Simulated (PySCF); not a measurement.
Gas-phase reaction: Si(OH)4 + SiH = Si2H5 + 2 O2

Energies from PySCF, thermal terms from the rigid-rotor harmonic-oscillator model, ideal gas at 1 bar. † marks an energy on the PBE0/def2-TZVP geometry and frequencies. MP2 freezes the core. Open shells (unrestricted): SiH (multiplicity 2, electronic degeneracy 4), Si2H5 (multiplicity 2), O2 (multiplicity 3); the rest are closed-shell singlets. Spin-orbit splitting is ignored; it lowers the true energy and changes the entropy of SiH. Si2H5: computed as isolated molecules; such fragments, hydroxides, amides, oligomers or adducts are transient or little studied in the gas. MP2 isn't extrapolated to the basis-set limit; its ΔH°(298 K) is 1065.3 kJ in def2-SVP and 1218.8 kJ in def2-TZVPP. The harmonic model lacks anharmonicity and excited electronic states, which grow with temperature; levels with a mode under 35 cm⁻¹ are left out. Internal rotation in Si(OH)4, Si2H5 is treated as a harmonic vibration of one conformer, which makes the entropy rough.

ΔH° and ΔS° at 298 K: HF/def2-TZVP† 1051 kJ, 174 J/K; M06-2X/def2-TZVP† 1189 kJ, 174 J/K; MP2/def2-SVP† 1065 kJ, 174 J/K; PBE0/def2-SVP† 982 kJ, 174 J/K; ωB97X-V/def2-TZVP† 1083 kJ, 174 J/K.

Question: With the heat capacities included, give log10 K (1 bar) at 500, 800, 1000, 1200, 1600 K from HF/def2-TZVP†, M06-2X/def2-TZVP†, MP2/def2-SVP†, PBE0/def2-SVP†, ωB97X-V/def2-TZVP†.

Answer: 
| T (K) | HF/def2-TZVP† | M06-2X/def2-TZVP† | MP2/def2-SVP† | PBE0/def2-SVP† | ωB97X-V/def2-TZVP† |
|---|---|---|---|---|---|
| 500 | -100.7 | -115.2 | -102.3 | -93.6 | -104.1 |
| 800 | -59.7 | -68.8 | -60.7 | -55.2 | -61.8 |
| 1000 | -46.1 | -53.3 | -46.8 | -42.5 | -47.8 |
| 1200 | -37.0 | -43.0 | -37.6 | -34.0 | -38.4 |
| 1600 | -25.6 | -30.2 | -26.1 | -23.4 | -26.7 |
